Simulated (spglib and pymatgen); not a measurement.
Simulated powder pattern, Cu Kα1, λ = 1.54056 Å (kinematic, ideal powder, no thermal factors, no anomalous dispersion; the 14 strongest lines at most, above 1 %, up to 2θ = 90°):

| 2θ (°) | I/Imax (%) |
|---|---|
| 23.76 | 9.9 |
| 24.98 | 30 |
| 32.55 | 100 |
| 38.47 | 94 |
| 42.53 | 34 |
| 45.72 | 11 |
| 51.26 | 28 |
| 53.94 | 8.3 |
| 58.68 | 13 |
| 65.87 | 26 |
| 66.55 | 13 |
| 69.58 | 17 |
| 72.37 | 14 |
| 82.43 | 11 |

Q: Pick the candidate that matches the pattern.
A. TbCu4Au, F-43m (No. 216), a = b = c = 7.0634 Å, α = β = γ = 90.00°
B. TbCuSn, P6₃/mmc (No. 194), a = b = 4.5445 Å, c = 7.5244 Å, α = β = 90.00°, γ = 120.00°
C. TbSnAu, P6₃mc (No. 186), a = b = 4.6763 Å, c = 7.4836 Å, α = β = 90.00°, γ = 120.00°
D. TbNi4Au, F-43m (No. 216), a = b = c = 6.9108 Å, α = β = γ = 90.00°

A: C, TbSnAu, P6₃mc (No. 186), a = b = 4.6763 Å, c = 7.4836 Å, α = β = 90.00°, γ = 120.00°

Other candidates: TbCuSn, DFT-relaxed, Materials Project mp-1019275; TbCu4Au, DFT-relaxed, Materials Project mp-1077752; TbNi4Au, DFT-relaxed, Materials Project mp-1077552.

Structure: Materials Project mp-31413, relaxed with DFT. (spglib and pymatgen; tolerance 0.01 Å.)
